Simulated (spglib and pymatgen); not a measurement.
```cif
data_C2Si6Y10
_chemical_formula_sum 'Y10 Si6 C2'
_space_group_name_H-M_alt 'P63/mcm'
_space_group_IT_number 193
_space_group_name_Hall '-P 6c 2'
_cell_length_a 8.45045
_cell_length_b 8.45045
_cell_length_c 6.46667
_cell_angle_alpha 90.000
_cell_angle_beta 90.000
_cell_angle_gamma 120.000
loop_
_atom_site_label
_atom_site_type_symbol
_atom_site_symmetry_multiplicity
_atom_site_Wyckoff_symbol
_atom_site_fract_x
_atom_site_fract_y
_atom_site_fract_z
_atom_site_occupancy
Y1 Y 4 d 0.33333 0.66667 0.00000 1
Y2 Y 6 g 0.22352 0.22352 0.25000 1
Si1 Si 6 g 0.59102 0.59102 0.25000 1
C1 C 2 b 0.00000 0.00000 0.00000 1
```

Problem. Which lines does a powder of this crystal give with neutron radiation (λ = 1.5401 Å)?

Solution. Simulated powder pattern, neutron, λ = 1.5401 Å (kinematic, ideal powder, no thermal factors, coherent scattering alone; the 30 strongest lines at most, above 1 %, up to 2θ = 90°):

```tsv
2θ (°)	I/Imax (%)	hkl
12.08	15	(1 0 -1 0)
21.00	19	(1 1 -2 0)
30.18	9.4	(1 0 -1 2)
32.33	16	(2 1 -3 0)
34.90	100	(1 1 -2 2)
35.25	97	(2 1 -3 1)
36.80	34	(3 0 -3 0)
42.98	13	(2 1 -3 2)
45.10	12	(2 2 -4 1)
46.59	16	(3 0 -3 2)
51.62	44	(2 2 -4 2)
53.86	46	(2 1 -3 3)
56.89	23	(0004)
57.66	44	(4 1 -5 0)
57.84	16	(4 0 -4 2)
63.49	16	(5 0 -5 0)
65.07	8.6	(4 1 -5 2)
66.97	9.5	(2 1 -3 4)
68.05	24	(3 3 -6 1)
69.70	24	(3 0 -3 4)
70.55	32	(5 0 -5 2)
73.22	39	(3 3 -6 2)
78.93	8.2	(4 0 -4 4)
81.24	8.3	(4 3 -7 1)
81.55	19	(3 3 -6 3)
82.16	12	(5 2 -7 0)
82.18	26	(2 1 -3 5)
84.87	17	(6 0 -6 2)
85.34	54	(4 1 -5 4)
88.68	24	(5 2 -7 2)
```

The structure is the DFT-relaxed one (GGA, GGA+U or r2SCAN) of Materials Project entry mp-1188646. By spglib and pymatgen, symprec 0.01 Å.
